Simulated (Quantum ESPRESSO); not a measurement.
## Moments of NbMoO4 from a parallel start

Wanted: the size of the moments of NbMoO4 in the parallel state.

Program: Quantum ESPRESSO 7.5. Level of theory: PBE with U = 2 eV on Mo d (ortho-atomic projectors); plane waves with GBRV 1.5 PBE potentials, no spin-orbit coupling. Results are calculated unless marked as measured.

### Step 1. The structure

Symmetry: Cmmm, No. 65, orthorhombic system. Conventional cell: a = 6.693 Å, b = 6.779 Å, c = 3.146 Å, α = 90.00°, β = 90.00°, γ = 90.00°. Nearest to Nb lie 6 O at 2.02 to 2.07 Å. Mo has 6 O at 2.05 to 2.06 Å nearest. O has 1 Nb at 2.02 Å and 2 Mo at 2.06 Å nearest. Nearest to O lie 1 Mo at 2.05 Å and 2 Nb at 2.07 Å. Farther neighbours and most contacts between anions are not listed.

The cell comes from Materials Project 2023-11-01, a database of computed structures, and need not be the stable phase.

### Step 2. Run 1, typed as ferro +

The signs are those of the starting moments on the seeded atoms, the atoms that are given a moment.

ASE passes magmoms on as starting_magnetization. pw.x reads values of 1 or more as Bohr magnetons; where all are smaller, it reads them as fractions of the valence charge.

Input file pw.py:

```python
from ase import Atoms
from ase.calculators.espresso import Espresso, EspressoProfile

atoms = Atoms(['Nb', 'Mo', 'O', 'O', 'O', 'O'],
    cell=[[3.34647054, -3.38970604, 0.0],
         [3.34647054, 3.38970604, 0.0],
         [0.0, 0.0, 3.14576661]],
    scaled_positions=[[0.5, 0.5, 0.5],
         [0.0, 0.0, 0.0],
         [0.19840874, 0.19840874, 0.5],
         [0.80159126, 0.80159126, 0.5],
         [0.69763931, 0.30236069, 0.0],
         [0.30236069, 0.69763931, 0.0]],
    pbc=True,
    magmoms=[0.0, 2.0, 0.0, 0.0, 0.0, 0.0])
input_data = {
    'control': {'calculation': 'scf', 'prefix': 'pwscf', 'outdir': './tmp', 'disk_io': 'nowf', 'tprnfor': True, 'tstress': True},
    'system': {'ecutwfc': 40.0, 'ecutrho': 280.0, 'nbnd': 37, 'occupations': 'smearing', 'smearing': 'fd', 'degauss': 0.00999582, 'nspin': 2},
    'electrons': {'conv_thr': 1.2e-08, 'electron_maxstep': 150, 'mixing_beta': 0.3},
}
atoms.calc = Espresso(
    profile=EspressoProfile(command='mpirun -n 2 pw.x -nk 2', pseudo_dir='pseudo'),
    pseudopotentials={'Nb': 'nb_pbe_v1.uspp.F.UPF', 'Mo': 'mo_pbe_v1.uspp.F.UPF', 'O': 'o_pbe_v1.2.uspp.F.UPF'},
    input_data=input_data,
    kpts=(4, 4, 8),
    koffset=(0, 0, 0),
    additional_cards=['HUBBARD {ortho-atomic}', 'U Mo-4d 2.0000'])
energy = atoms.get_potential_energy(force_consistent=True)
print(f'free energy: {energy:.6f} eV')
print('site moments (muB):', atoms.get_magnetic_moments().round(3))
```

Command:

```console
$ OMP_NUM_THREADS=1 python3 pw.py > pw.log
```

What it wrote:

```text
AssertionError: ((2, 0), 35)
(pw.x finished, but the reader of ASE stopped at the Hubbard occupations in its output; the numbers below come from pw.x itself.)

--- espresso.pwo ---
Program PWSCF v.7.5 starts

Warning: card &CELL ignored
Warning: card &FCP ignored
Warning: card &RISM ignored

     Message from routine setup:
     using ibrav=0 with symmetry is DISCOURAGED, use correct ibrav instead

     K-points division:     npool     =       2
     Subspace diagonalization in iterative solution of the eigenvalue problem:

     G-vector sticks info
     --------------------
     sticks:   dense  smooth     PW     G-vecs:    dense   smooth      PW
     Sum        1795    1033    325                38121    16375    2857

     Using Slab Decomposition

     bravais-lattice index     =            0
     lattice parameter (alat)  =       9.0013  a.u.
     unit-cell volume          =     481.6174 (a.u.)^3
     number of atoms/cell      =            6
     number of atomic types    =            3
     number of electrons       =        51.00
     number of Kohn-Sham states=           37
     kinetic-energy cutoff     =      40.0000  Ry
     charge density cutoff     =     280.0000  Ry
     scf convergence threshold =      1.2E-08
     mixing beta               =       0.3000
     number of iterations used =            8  plain     mixing
     Exchange-correlation= SLA  PW   PBE  PBE
                           (   1   4   3   4   0   0   0)
     Hubbard projectors: ortho-atomic
     Hubbard parameters of DFT+U (Dudarev formulation) in eV:
     U(Mo-4d) =  2.0000

     Internal variables: lda_plus_u =T, lda_plus_u_kind = 0

     Internal variables: orbital_resolved =F, hub_pot_fix =F, apply_U = F

     celldm(1)=   9.001322  celldm(2)=   0.000000  celldm(3)=   0.000000
     celldm(4)=   0.000000  celldm(5)=   0.000000  celldm(6)=   0.000000

     crystal axes: (cart. coord. in units of alat)
               a(1) = (   0.702554  -0.711631   0.000000 )
               a(2) = (   0.702554   0.711631   0.000000 )
               a(3) = (   0.000000   0.000000   0.660418 )

     reciprocal axes: (cart. coord. in units 2 pi/alat)
               b(1) = (  0.711689 -0.702612  0.000000 )
               b(2) = (  0.711689  0.702612 -0.000000 )
               b(3) = ( -0.000000  0.000000  1.514192 )

     PseudoPot. # 1 for Nb read from file:
     nb_pbe_v1.uspp.F.UPF
     Pseudo is Ultrasoft + core correction, Zval = 13.0
     Generated by new atomic code, or converted to UPF format
     Using radial grid of  887 points,  6 beta functions with:
                l(1) =   0
                l(2) =   0
                l(3) =   1
                l(4) =   1
                l(5) =   2
                l(6) =   2
     Q(r) pseudized with  6 coefficients,  rinner =    1.000   1.000   1.000
                                                       1.000   1.000

     PseudoPot. # 2 for Mo read from file:
     mo_pbe_v1.uspp.F.UPF
     Pseudo is Ultrasoft + core correction, Zval = 14.0
     Generated by new atomic code, or converted to UPF format
     Using radial grid of  889 points,  6 beta functions with:
                l(1) =   0
                l(2) =   0
                l(3) =   1
                l(4) =   1
                l(5) =   2
                l(6) =   2
     Q(r) pseudized with  6 coefficients,  rinner =    1.000   1.000   1.000
                                                       1.000   1.000

     PseudoPot. # 3 for O  read from file:
     o_pbe_v1.2.uspp.F.UPF
     Pseudo is Ultrasoft + core correction, Zval =  6.0
     Generated by new atomic code, or converted to UPF format
     Using radial grid of  737 points,  5 beta functions with:
                l(1) =   0
                l(2) =   0
                l(3) =   1
                l(4) =   1
                l(5) =   2
     Q(r) pseudized with  8 coefficients,  rinner =    0.900   0.900   0.900
                                                       0.900   0.900

     atomic species   valence    mass     pseudopotential
     Nb               13.00    92.90637     Nb( 1.00)
     Mo               14.00    95.95000     Mo( 1.00)
     O                 6.00    15.99900     O ( 1.00)

     Starting magnetic structure
     atomic species   magnetization
     Nb              0.000
     Mo              0.143
     O               0.000

      8 Sym. Ops., with inversion, found

   Cartesian axes

     site n.     atom                  positions (alat units)
         1        Nb     tau(   1) = (   0.7025538   0.0000000   0.3302091  )
         2        Mo     tau(   2) = (   0.0000000   0.0000000   0.0000000  )
         3        O      tau(   3) = (   0.2787856  -0.0000000   0.3302091  )
         4        O      tau(   4) = (   1.1263220  -0.0000000   0.3302091  )
         5        O      tau(   5) = (   0.7025538  -0.2812924   0.0000000  )
         6        O      tau(   6) = (   0.7025538   0.2812924   0.0000000  )

     number of k points=    35  Fermi-Dirac smearing, width (Ry)=  0.0100
                       cart. coord. in units 2pi/alat
        k(    1) = (   0.0000000   0.0000000   0.0000000), wk =   0.0078125
        k(    2) = (   0.0000000   0.0000000   0.1892740), wk =   0.0156250
        k(    3) = (   0.0000000   0.0000000   0.3785480), wk =   0.0156250
        k(    4) = (   0.0000000   0.0000000   0.5678220), wk =   0.0156250
        k(    5) = (   0.0000000   0.0000000  -0.7570959), wk =   0.0078125
        [... 30 further k-points ...]

     Dense  grid:    38121 G-vectors     FFT dimensions: (  48,  48,  32)

     Smooth grid:    16375 G-vectors     FFT dimensions: (  40,  40,  24)

     Check: negative core charge=   -0.000003
     Generating pointlists ...
     new r_m :   0.1748 (alat units)  1.5735 (a.u.) for type    1
     new r_m :   0.1775 (alat units)  1.5979 (a.u.) for type    2
     new r_m :   0.1748 (alat units)  1.5735 (a.u.) for type    3

     Initial potential from superposition of free atoms

     starting charge      50.9962, renormalised to      51.0000

     STARTING HUBBARD OCCUPATIONS:

     =================== HUBBARD OCCUPATIONS ===================
     ------------------------ ATOM    2 ------------------------
     Tr[ns(  2)] (up, down, total) =   4.00000  0.00000  4.00000
     Atomic magnetic moment for atom   2 =   4.00000
     [... lines left out ...]
     Number of occupied Hubbard levels =    4.0000

     Atomic wfc used for Hubbard projectors are orthogonalized

     Starting wfcs are   42 randomized atomic wfcs

     Self-consistent Calculation

     iteration #  1     ecut=    40.00 Ry     beta= 0.30
     Davidson diagonalization with overlap
     ethr =  1.00E-02,  avg # of iterations =  3.7

     =================== HUBBARD OCCUPATIONS ===================
     ------------------------ ATOM    2 ------------------------
     Tr[ns(  2)] (up, down, total) =   3.48503  0.65319  4.13822
     Atomic magnetic moment for atom   2 =   2.83183
     [... lines left out ...]
     Number of occupied Hubbard levels =    4.1382

     negative rho (up, down):  0.000E+00 6.537E-05

     total energy              =    -386.12133921 Ry
     estimated scf accuracy    <       2.98279439 Ry

     total magnetization       =     2.99 Bohr mag/cell
     absolute magnetization    =     3.05 Bohr mag/cell

     iteration #  2     ecut=    40.00 Ry     beta= 0.30
     Davidson diagonalization with overlap
     ethr =  5.85E-03,  avg # of iterations =  2.1

     negative rho (up, down):  0.000E+00 1.392E-04

     total energy              =    -386.48467185 Ry
     estimated scf accuracy    <       0.84990724 Ry

     total magnetization       =     1.87 Bohr mag/cell
     absolute magnetization    =     2.10 Bohr mag/cell

     iteration #  3     ecut=    40.00 Ry     beta= 0.30
     Davidson diagonalization with overlap
     ethr =  1.67E-03,  avg # of iterations =  2.1

     negative rho (up, down):  0.000E+00 1.935E-04

     total energy              =    -386.68736813 Ry
     estimated scf accuracy    <       0.44412091 Ry

     total magnetization       =     2.96 Bohr mag/cell
     absolute magnetization    =     2.99 Bohr mag/cell

     [... further iterations left out ...]

     iteration # 12     ecut=    40.00 Ry     beta= 0.30
     Davidson diagonalization with overlap
     ethr =  6.77E-09,  avg # of iterations =  3.0

     negative rho (up, down):  0.000E+00 1.295E-03

     total energy              =    -386.71642409 Ry
     estimated scf accuracy    <       0.00001812 Ry

     total magnetization       =     2.87 Bohr mag/cell
     absolute magnetization    =     2.98 Bohr mag/cell

     iteration # 13     ecut=    40.00 Ry     beta= 0.30
     Davidson diagonalization with overlap
     ethr =  6.77E-09,  avg # of iterations =  2.0

     negative rho (up, down):  0.000E+00 1.294E-03

     total energy              =    -386.71642613 Ry
     estimated scf accuracy    <       0.00000051 Ry

     total magnetization       =     2.88 Bohr mag/cell
     absolute magnetization    =     2.99 Bohr mag/cell

     iteration # 14     ecut=    40.00 Ry     beta= 0.30
     Davidson diagonalization with overlap
     ethr =  9.98E-10,  avg # of iterations =  2.0

     negative rho (up, down):  0.000E+00 1.294E-03

     total energy              =    -386.71642631 Ry
     estimated scf accuracy    <       0.00000011 Ry

     total magnetization       =     2.88 Bohr mag/cell
     absolute magnetization    =     2.99 Bohr mag/cell

     iteration # 15     ecut=    40.00 Ry     beta= 0.30
     Davidson diagonalization with overlap
     ethr =  2.14E-10,  avg # of iterations =  3.1

     negative rho (up, down):  0.000E+00 1.295E-03

     Magnetic moment per site  (integrated on atomic sphere of radius R)
     atom   1 (R=0.175)  charge=  8.1361  magn=  0.2337
     atom   2 (R=0.178)  charge=  9.4151  magn=  1.4449
     atom   3 (R=0.175)  charge=  5.6024  magn=  0.0085
     atom   4 (R=0.175)  charge=  5.6024  magn=  0.0085
     atom   5 (R=0.175)  charge=  5.5888  magn= -0.0015
     atom   6 (R=0.175)  charge=  5.5888  magn= -0.0015

     End of self-consistent calculation

     =================== HUBBARD OCCUPATIONS ===================
     ------------------------ ATOM    2 ------------------------
     Tr[ns(  2)] (up, down, total) =   3.32115  0.91628  4.23744
     Atomic magnetic moment for atom   2 =   2.40487
     [... lines left out ...]
     Number of occupied Hubbard levels =    4.2374

     [... lines left out ...]
     the Fermi energy is    12.4203 ev

!    total energy              =    -386.71642676 Ry
     estimated scf accuracy    <       0.00000001 Ry
     smearing contrib. (-TS)   =      -0.00707406 Ry
     internal energy E=F+TS    =    -386.70935270 Ry

     The total energy is F=E-TS. E is the sum of the following terms:
     one-electron contribution =    -107.45870851 Ry
     hartree contribution      =      81.19842401 Ry
     xc contribution           =     -66.96541800 Ry
     ewald contribution        =    -293.59009250 Ry
     Hubbard energy            =       0.10644230 Ry

     total magnetization       =     2.88 Bohr mag/cell
     absolute magnetization    =     2.99 Bohr mag/cell

     convergence has been achieved in  15 iterations

     negative rho (up, down):  0.000E+00 1.295E-03

     Forces acting on atoms (cartesian axes, Ry/au):

     atom    1 type  1   force =     0.00000000    0.00000000    0.00000000
     atom    2 type  2   force =     0.00000000    0.00000000    0.00000000
     atom    3 type  3   force =     0.03213199    0.00000000    0.00000000
     atom    4 type  3   force =    -0.03213199   -0.00000000    0.00000000
     atom    5 type  3   force =    -0.00000000    0.03322362    0.00000000
     atom    6 type  3   force =    -0.00000000   -0.03322362    0.00000000

     Total force =     0.065365     Total SCF correction =     0.000185

     Computing stress (Cartesian axis) and pressure

     negative rho (up, down):  0.000E+00 1.295E-03
          total   stress  (Ry/bohr**3)                   (kbar)     P=       15.16
   0.00003410  -0.00000000   0.00000000            5.02       -0.00        0.00
  -0.00000000   0.00019431   0.00000000           -0.00       28.58        0.00
   0.00000000   0.00000000   0.00008066            0.00        0.00       11.87

=------------------------------------------------------------------------------=
   JOB DONE.
=------------------------------------------------------------------------------=
```

The job ended after 64 s (2 MPI ranks of AMD EPYC 7R43, shared host; peak memory 0.5 GiB).

Spin moment in the atom's sphere by atom:

| atom | spin moment in the atom's sphere (μB) |
| --- | --- |
| Nb1 | 0.23 |
| Mo2 | 1.44 |
| O3 | 0.01 |
| O4 | 0.01 |
| O5 | 0.00 |
| O6 | 0.00 |

Read from the output:

- smearing term TS: 0.09625 eV
- pressure: 1.516 GPa
- magnetization: 2.88 μB
- absolute magnetization: 2.988 μB
- final state: ferromagnetic

(Continued in part 2 of 2.)

[Logs and program files are shortened in this print: banners, set-up blocks, solver, clock and traceback lines can be left out without a mark of their own.]

[Logs are printed without paths, hosts, clocks, repeated set-up lines and the standing remarks that a program may print on its own settings, such as how far it seeks lower states.]

[Hosts, paths, dates, database ids (printed as entryN), source tags and the programs' standing remarks are cut or masked in the printed files.]

[Where a cell is said to come from a database of computed structures, the database is the Materials Project.]
